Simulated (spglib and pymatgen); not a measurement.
Mn₂CrAs₃ structure problem

Space group Pm (No. 6); a = 5.573 Å, b = 3.435 Å, c = 18.270 Å, α = γ = 90.00°, β = 90.12°

| atom | site | symmetry | x | y | z |
|---|---|---|---|---|---|
| Mn | 1b | m | 0.0027 | 0.5000 | 0.6034 |
| Mn | 1b | m | 0.0023 | 0.5000 | 0.9356 |
| Mn | 1a | m | 0.4964 | 0.0000 | 0.1013 |
| Mn | 1a | m | 0.4977 | 0.0000 | 0.4356 |
| Mn | 1a | m | 0.4976 | 0.0000 | 0.7693 |
| Mn | 1a | m | 0.9962 | 0.0000 | 0.0630 |
| Mn | 1a | m | 0.9969 | 0.0000 | 0.3996 |
| Mn | 1a | m | 0.9969 | 0.0000 | 0.7310 |
| Cr | 1b | m | 0.5038 | 0.5000 | 0.2315 |
| Cr | 1b | m | 0.5032 | 0.5000 | 0.5652 |
| Cr | 1b | m | 0.5036 | 0.5000 | 0.8976 |
| Cr | 1b | m | 0.0044 | 0.5000 | 0.2684 |
| As | 1b | m | 0.6980 | 0.5000 | 0.0262 |
| As | 1b | m | 0.7008 | 0.5000 | 0.3608 |
| As | 1b | m | 0.6983 | 0.5000 | 0.6940 |
| As | 1b | m | 0.2001 | 0.5000 | 0.1394 |
| As | 1b | m | 0.1985 | 0.5000 | 0.4735 |
| As | 1b | m | 0.1993 | 0.5000 | 0.8060 |
| As | 1a | m | 0.2994 | 0.0000 | 0.3074 |
| As | 1a | m | 0.2992 | 0.0000 | 0.6402 |
| As | 1a | m | 0.2997 | 0.0000 | 0.9721 |
| As | 1a | m | 0.7983 | 0.0000 | 0.1928 |
| As | 1a | m | 0.8037 | 0.0000 | 0.5268 |
| As | 1a | m | 0.8029 | 0.0000 | 0.8594 |

Problem. Which lines does a powder of this crystal give with Mo Kα radiation (λ = 0.71073 Å)?

Solution. Simulated powder pattern, Mo Kα, λ = 0.71073 Å (kinematic, ideal powder, no thermal factors, no anomalous dispersion; the 30 strongest lines at most, above 1 %, up to 2θ = 45°):

| 2θ (°) | d (Å) | I/Imax (%) | hkl |
|---|---|---|---|
| 15.27 | 2.674 | 50 | (-1 0 6) |
| 15.30 | 2.670 | 50 | (106) |
| 15.49 | 2.637 | 99 | (-1 1 3) |
| 15.50 | 2.635 | 100 | (113) |
| 18.90 | 2.164 | 33 | (210) |
| 19.39 | 2.110 | 42 | (-1 1 6) |
| 19.41 | 2.108 | 42 | (116) |
| 19.89 | 2.058 | 35 | (-2 0 6) |
| 19.93 | 2.054 | 34 | (206) |
| 20.06 | 2.040 | 79 | (-2 1 3) |
| 20.08 | 2.038 | 80 | (213) |
| 21.46 | 1.909 | 12 | (-1 0 9) |
| 21.49 | 1.906 | 12 | (109) |
| 23.06 | 1.778 | 23 | (-3 0 3) |
| 23.09 | 1.776 | 22 | (303) |
| 23.47 | 1.748 | 83 | (019) |
| 23.89 | 1.717 | 63 | (020) |
| 28.47 | 1.445 | 17 | (-1 2 6)+(-1 1 11) |
| 28.49 | 1.444 | 17 | (126) |
| 31.27 | 1.318 | 17 | (-2 2 6)+(-2 1 11) |
| 31.30 | 1.317 | 17 | (226) |
| 31.95 | 1.291 | 15 | (410) |
| 33.44 | 1.235 | 14 | (-3 2 3) |
| 33.46 | 1.234 | 14 | (323) |
| 37.17 | 1.115 | 21 | (-3 1 12) |
| 37.24 | 1.113 | 20 | (3 1 12) |
| 37.59 | 1.103 | 14 | (133)+(-1 3 3) |
| 41.55 | 1.002 | 11 | (-5 1 6) |
| 41.61 | 1.001 | 12 | (516) |
| 41.75 | 0.997 | 12 | (039) |

Structure: Materials Project mp-1222085, relaxed with DFT. Analysis: spglib and pymatgen, 0.01 Å.
